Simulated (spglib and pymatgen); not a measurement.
Film: EuCo2SiGe, I4mm (No. 107), a = b = 3.9619 Å, c = 10.2406 Å, α = β = γ = 90.00°.

Substrate: AlN, P6₃mc (No. 186), a = b = 3.1286 Å, c = 5.0170 Å, α = β = 90.00°, γ = 120.00°; face (001).

Q: How well do low-index faces of EuCo2SiGe match AlN (001)? Give a small common cell within about 3 % in length and 1 % in angle.

A: One answer among several that fit: lattice matching after Zur and McGill, cells up to 250 Å², about 3 % in length and 1 % in angle, strain as put on the film; geometry alone, chemistry at the interface ignored.

```
film face  film meshes  substrate meshes  area (Å²)  side 1 (Å)  side 2 (Å)  angle (°)  strain 1 (%)  strain 2 (%)
---------  -----------  ----------------  ---------  ----------  ----------  ---------  ------------  ------------
(001)             none                 –          –           –           –          –             –             –
(100)                6                29      245.8       11.28       21.90       84.3          +2.7          -1.8
(110)             none                 –          –           –           –          –             –             –
(101)                7                18      152.6       11.28       13.64       82.7          -0.4          +0.7
```

AlN: Coordinates from mp-661 of the Materials Project (computed, not measured).

The structure is the DFT-relaxed one (GGA, GGA+U or r2SCAN) of Materials Project entry mp-1225172. Analysis: spglib and pymatgen, 0.01 Å.
